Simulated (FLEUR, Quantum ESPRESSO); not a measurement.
A FLEUR input for a self-consistent single point of MgO (P1, 2 atoms in the cell) (DFT, PBE, all-electron FLAPW (FLEUR), scalar-relativistic valence):

Input of the input generator:

```
MgO crystal
&input film=f /
0.0000000000 2.0970000000 2.0970000000
2.0970000000 0.0000000000 2.0970000000
2.0970000000 2.0970000000 0.0000000000
1.8897261246
1.0 1.0 1.0

2
12 0.0051420000 -0.0000180000 -0.0036960000
8 0.4948580000 0.5000180000 0.5036960000

&comp jspins=1 /
&kpt div1=11 div2=11 div3=11 /
&end /
```

```xml
<?xml version="1.0" encoding="UTF-8" standalone="no"?>
<fleurInput fleurInputVersion="0.39">
   <comment>
      MgO crystal                                                                                         
   </comment>
   <calculationSetup>
      <cutoffs Kmax="4.5" Gmax="22.5" GmaxXC="22.5" numbands="0"/>
      <scfLoop itmax="100" minDistance="0.00001" maxIterBroyd="15" imix="Anderson" alpha="0.05" precondParam="0.0" spinf="2.0"/>
      <coreElectrons ctail="T" frcor="F" kcrel="0" coretail_lmax="0"/>
      <xcFunctional name="pbe" relativisticCorrections="F"/>
      <magnetism jspins="1"/>
      <soc l_soc="F" theta="0.0" phi="0.0" spav="F"/>
      <expertModes spex="0" secvar="F"/>
      <geometryOptimization l_f="T" forcealpha="1.0" forcemix="BFGS" epsdisp="0.00001" epsforce="0.00001"/>
      <ldaU l_linMix="F" mixParam="0.05" spinf="1.0"/>
   </calculationSetup>
   <cell>
      <bzIntegration valenceElectrons="16.0" mode="hist" fermiSmearingEnergy="0.0001">
         <kPointListSelection listName="default-1"/>
         <!-- k-points included here -->
         <xi:include xmlns:xi="http://www.w3.org/2001/XInclude" href="kpts.xml"> </xi:include>
      </bzIntegration>
      <!-- symmetry operations included here -->
      <xi:include xmlns:xi="http://www.w3.org/2001/XInclude" href="sym.xml"> </xi:include>
      <bulkLattice scale="1.0">
         <bravaisMatrix>
            <row-1>    0.0000000000000000     3.9627556832861996     3.9627556832861996</row-1>
            <row-2>    3.9627556832861996     0.0000000000000000     3.9627556832861996</row-2>
            <row-3>    3.9627556832861996     3.9627556832861996     0.0000000000000000</row-3>
         </bravaisMatrix>
      </bulkLattice>
   </cell>
   <atomSpecies>
      <species name="Magnesium (Mg)" element="Mg" atomicNumber="12">
         <mtSphere radius="1.95" gridPoints="645" logIncrement="0.017"/>
         <atomicCutoffs lmax="7" lnonsphr="5"/>
         <electronConfig flipSpins="F">
            <coreConfig>(1s1/2)</coreConfig>
            <valenceConfig>(2s1/2) (2p1/2) (2p3/2) (3s1/2)</valenceConfig>
         </electronConfig>
         <energyParameters s="3" p="2" d="3" f="4"/>
         <lo type="SCLO" l="0" n="2" eDeriv="0"/>
         <lo type="HELO" l="1" n="3" eDeriv="0"/>
         <lo type="HELO" l="1" n="3" eDeriv="1"/>
         <lo type="SCLO" l="2" n="3" eDeriv="2"/>
         <lo type="SCLO" l="3" n="4" eDeriv="2"/>
      </species>
      <species name="Oxygen (O)" element="O" atomicNumber="8">
         <mtSphere radius="1.69" gridPoints="559" logIncrement="0.019"/>
         <atomicCutoffs lmax="6" lnonsphr="4"/>
         <electronConfig flipSpins="F">
            <coreConfig>(1s1/2)</coreConfig>
            <valenceConfig>(2s1/2) (2p1/2) (2p3/2)</valenceConfig>
            <stateOccupation state="(2p1/2)" spinUp="0.6666666666667" spinDown="0.6666666666667"/>
            <stateOccupation state="(2p3/2)" spinUp="1.3333333333333" spinDown="1.3333333333333"/>
         </electronConfig>
         <energyParameters s="2" p="2" d="3" f="4"/>
         <lo type="SCLO" l="0" n="2" eDeriv="2"/>
         <lo type="SCLO" l="1" n="2" eDeriv="2"/>
         <lo type="SCLO" l="2" n="3" eDeriv="2"/>
      </species>
   </atomSpecies>
   <atomGroups>
      <atomGroup species="Magnesium (Mg)">
         <relPos label="                   1">.0051420000 -.0000180000 -.0036960000</relPos>
         <force calculate="T" relaxXYZ="TTT"/>
      </atomGroup>
      <atomGroup species="Oxygen (O)">
         <relPos label="                   2">.4948580000 -.4999820000 -.4963040000</relPos>
         <force calculate="T" relaxXYZ="TTT"/>
      </atomGroup>
   </atomGroups>
   <output dos="F" band="F" slice="F">
      <checks vchk="F" cdinf="F"/>
      <bandDOS minEnergy="-.5*Htr" maxEnergy="0.5*Htr" sigma="0.015" storeEVData="T"/>
      <vacuumDOS vacdos="F" integ="F" star="F" nstars="0" locx1="0.0" locy1="0.0" locx2="0.0" locy2="0.0" nstm="0" tworkf="0.0"/>
      <unfoldingBand unfoldBand="F" supercellX="1" supercellY="1" supercellZ="1"/>
      <plotting iplot="0" polar="F">
         <plot TwoD="T" vec1="  1.0  0.0  0.0" vec2="  0.0  1.0  0.0" vec3="  0.0  0.0  1.0" zero="  0.0  0.0  0.0" file="plot"/>
      </plotting>
      <chargeDensitySlicing numkpt="0" minEigenval="0.0" maxEigenval="0.0" nnne="0" pallst="F"/>
      <specialOutput eonly="F"/>
      <magneticCircularDichroism mcd="F" energyLo="-10.0" energyUp="0.0"/>
   </output>
  <!-- We include the file relax.xml here to enable relaxations (see documentation) -->
  <xi:include xmlns:xi="http://www.w3.org/2001/XInclude" href="relax.xml"> <xi:fallback/> </xi:include>
</fleurInput>
```

Question: Translate this input to Quantum ESPRESSO.

Answer: This is the input that was run; spellings and numerical settings could be chosen otherwise.

```fortran
&control
   calculation = 'scf'
   prefix = 'mgo'
   outdir = './out'
   pseudo_dir = './'
   tprnfor = .true.
   tstress = .true.
/
&system
   ibrav = 0
   nat = 2
   ntyp = 2
   ecutwfc = 40
   ecutrho = 200
   occupations = 'fixed'
   nbnd = 14
/
&electrons
   conv_thr = 1e-10
   mixing_beta = 0.7
/
ATOMIC_SPECIES
Mg    24.3050  mg_pbe_v1.4.uspp.F.UPF
O     15.9990  o_pbe_v1.2.uspp.F.UPF
CELL_PARAMETERS angstrom
   0.000000000     2.097000000     2.097000000
   2.097000000     0.000000000     2.097000000
   2.097000000     2.097000000     0.000000000
ATOMIC_POSITIONS crystal
Mg    0.005142000   -0.000018000   -0.003696000
O     0.494858000    0.500018000    0.503696000
K_POINTS automatic
11 11 11  0 0 0
```

Basis, cutoffs, solver keys and any potentials are the target program's own. This input uses DFT, PBE, plane waves, GBRV 1.5 ultrasoft (PBE) pseudopotentials.

The starting cell comes from a database of computed structures (which also holds hypothetical and non-ambient phases and stackings), without a prior relaxation at this level. Its atoms were displaced at random from the sites of space group no. 225.
